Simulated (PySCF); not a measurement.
Gas-phase reaction: Si3O3 + 6 ClO → 3 SiOCl2 + 2 O3

Energies from PySCF (xtb for GFN2), thermal terms from the rigid-rotor harmonic-oscillator model, ideal gas at 1 bar. † marks an energy on the PBE0/def2-TZVP geometry and frequencies; other levels use their own. Open shells (unrestricted): ClO (multiplicity 2, electronic degeneracy 4); the rest are closed-shell singlets. GFN2 has no spin-polarisation term. Spin-orbit splitting is ignored; it lowers the true energy and changes the entropy of ClO. B3LYP is the form with VWN-RPA correlation. Si3O3, SiOCl2: computed as isolated molecules; such fragments, hydroxides, amides, oligomers or adducts are transient or little studied in the gas. The harmonic model lacks anharmonicity and excited electronic states, which grow with temperature; levels with a mode under 35 cm⁻¹ are left out. Strong static correlation: O3. Soft modes under 120 cm⁻¹ make the harmonic entropy rough for Si3O3.

| level | ΔE electronic, kJ | ΔH°(298 K), kJ | ΔS°(298 K), J/K | ΔG°(1400 K), kJ |
|---|---|---|---|---|
| B3LYP/def2-TZVP† | -805 | -784 | -311 | -341 |
| GFN2-xTB | -1359 | -1337 | -298 | -913 |
| M06-2X/def2-TZVP† | -802 | -781 | -311 | -339 |
| PBE/def2-SVP | -1084 | -1065 | -309 | -626 |
| PBE/def2-TZVP† | -958 | -937 | -311 | -495 |
| PBE0/def2-QZVP† | -852 | -831 | -311 | -388 |
| PBE0/def2-SVP† | -985 | -964 | -311 | -521 |
| PBE0/def2-TZVP | -867 | -846 | -311 | -403 |
| r2SCAN/def2-TZVP† | -949 | -928 | -311 | -486 |
| LDA/def2-TZVP† | -1077 | -1056 | -311 | -613 |
ΔH° is lowest at GFN2-xTB and highest at M06-2X/def2-TZVP†. No reference value is set beside these.
